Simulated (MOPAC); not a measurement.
A run for MOPAC: AM1 on ClHSeTe (SMILES Cl[Te][SeH]), a point of a torsion scan.

```
AM1 1SCF PRECISE CHARGE=0 THREADS=1
ClHSeTe

Cl     2.05900425 1    -0.78275494 1     0.28546777 1
Te     0.89328585 1     1.18634202 1    -0.22281356 1
Se    -1.40645446 1     0.43276485 1     0.32748385 1
H     -1.20988087 1     0.12238147 1     1.72817182 1
```

Program output:

```
*******************************************************************************
 **                                                                           **
 **                              MOPAC v23.2.5                                **
 **                                                                           **
 *******************************************************************************
 ** MOPAC's Digital Object Identifier: https://doi.org/10.5281/zenodo.6511958 **
 **                                                                           **
 ** Please cite the open-source release paper for use of this MOPAC version:  **
 ** J. E. Moussa and J. J. P. Stewart (2026)                                  **
 ** MOPAC: An open-source semiempirical molecular orbital program             **
 ** J. Open Source Softw., 11(119), 8025, https://doi.org/10.21105/joss.08025 **
 *******************************************************************************

                              AM1 CALCULATION RESULTS

 *******************************************************************************
 *  AM1        - The AM1 Hamiltonian to be used
 *
 *
 *
 *                 CHARGE ON SYSTEM = 0
 *
 *
 *
 *  PRECISE    - TIGHTER CRITERIA TO BE USED
 *  1SCF       - DO 1 SCF AND THEN STOP
 *  THREADS=1  - MULTI-THREADING NOT USED
 *  T=         - A TIME OF 172800.0 SECONDS REQUESTED
 *  DUMP=N     - RESTART FILE WRITTEN EVERY 7200.0 SECONDS REQUESTED
 *******************************************************************************
AM1 1SCF PRECISE CHARGE=0 THREADS=1
 ClHSeTe

   ATOM   CHEMICAL          X               Y               Z
  NUMBER   SYMBOL      (ANGSTROMS)     (ANGSTROMS)     (ANGSTROMS)

     1      Cl          2.05900425  *  -0.78275494  *   0.28546777  *
     2      Te          0.89328585  *   1.18634202  *  -0.22281356  *
     3      Se         -1.40645446  *   0.43276485  *   0.32748385  *
     4       H         -1.20988087  *   0.12238147  *   1.72817182  *



          CARTESIAN COORDINATES

    NO.       ATOM           X           Y           Z

     1        Cl          2.0590     -0.7828      0.2855
     2        Te          0.8933      1.1863     -0.2228
     3        Se         -1.4065      0.4328      0.3275
     4         H         -1.2099      0.1224      1.7282

  H: (AM1): M.J.S. DEWAR ET AL, J. AM. CHEM. SOC. 107 3902-3909 (1985)
 Cl: (AM1): M.J.S. DEWAR AND E. G. ZOEBISCH, THEOCHEM, 180, 1 (1988).
 Se: (AM1): J. J. P. STEWART, J. MOL. MOD., 10, 155-164 (2004)
 Te: (AM1): J. J. P. STEWART, J. MOL. MOD., 10, 155-164 (2004)

           Empirical Formula: H Cl Te Se  =     4 atoms



      MOLECULAR POINT GROUP   :   C1


      RHF CALCULATION, NO. OF DOUBLY OCCUPIED LEVELS = 10


 -------------------------------------------------------------------------------
 AM1 1SCF PRECISE CHARGE=0 THREADS=1
 ClHSeTe



     1SCF WAS SPECIFIED, SO BFGS WAS NOT USED
     SCF FIELD WAS ACHIEVED


                              AM1 CALCULATION
                                                       MOPAC v23.2.5 Linux




          FINAL HEAT OF FORMATION =          4.29842 KCAL/MOL =      17.98457 KJ/MOL


          COSMO AREA              =        124.92 SQUARE ANGSTROMS
          COSMO VOLUME            =        117.08 CUBIC ANGSTROMS

          IONIZATION POTENTIAL    =          7.549268 EV
          HOMO LUMO ENERGIES (EV) =         -7.549 -2.603
          NO. OF FILLED LEVELS    =         10
          MOLECULAR WEIGHT        =        243.0209         POINT GROUP:  C1

          MOLECULAR DIMENSIONS (Angstroms)

            Atom       Atom       Distance
            H     4   Cl     1     3.68596
           Cl     1   Te     2     1.93814
           Se     3   Cl     1     1.00073


          SCF CALCULATIONS        =          1





   ATOM   CHEMICAL          X               Y               Z
  NUMBER   SYMBOL      (ANGSTROMS)     (ANGSTROMS)     (ANGSTROMS)

     1      Cl          2.05900425  *  -0.78275494  *   0.28546777  *
     2      Te          0.89328585  *   1.18634202  *  -0.22281356  *
     3      Se         -1.40645446  *   0.43276485  *   0.32748385  *
     4       H         -1.20988087  *   0.12238147  *   1.72817182  *

                             CARTESIAN COORDINATES

   1   Cl        2.059004250    -0.782754940     0.285467770
   2   Te        0.893285850     1.186342020    -0.222813560
   3   Se       -1.406454460     0.432764850     0.327483850
   4    H       -1.209880870     0.122381470     1.728171820


           Empirical Formula: H Cl Te Se  =     4 atoms



      MOLECULAR POINT GROUP   :   C1


                  EIGENVALUES
 -36.59210 -24.64884 -19.92361 -13.72458 -12.73705 -12.64758 -12.37185 -10.15453
  -8.73733  -7.54927  -2.60257  -1.72184   0.08763


              NET ATOMIC CHARGES AND DIPOLE CONTRIBUTIONS

  ATOM NO.   TYPE          CHARGE      No. of ELECS.   s-Pop       p-Pop
    1         Cl          -0.270965        7.2710     1.98949     5.28148
    2         Te           0.318435        5.6816     1.96823     3.71333
    3         Se          -0.038946        6.0389     1.97287     4.06607
    4          H          -0.008524        1.0085     1.00852
 DIPOLE           X         Y         Z       TOTAL
 POINT-CHG.    -1.001     2.747    -0.844     3.043
 HYBRID         0.131    -1.173     1.068     1.592
 SUM           -0.870     1.574     0.224     1.813


          ATOMIC ORBITAL ELECTRON POPULATIONS

     Atom    s        px        py        pz
    1 Cl   1.98949   1.80087   1.51945   1.96116
    2 Te   1.96823   0.91961   0.93909   1.85464
    3 Se   1.97287   1.12658   1.85967   1.07982
    4  H   1.00852

 **********************
 *                    *
 * JOB ENDED NORMALLY *
 *                    *
 **********************




 == MOPAC DONE ==
```

The run finished.

Cost: very roughly 0.03 core-seconds.
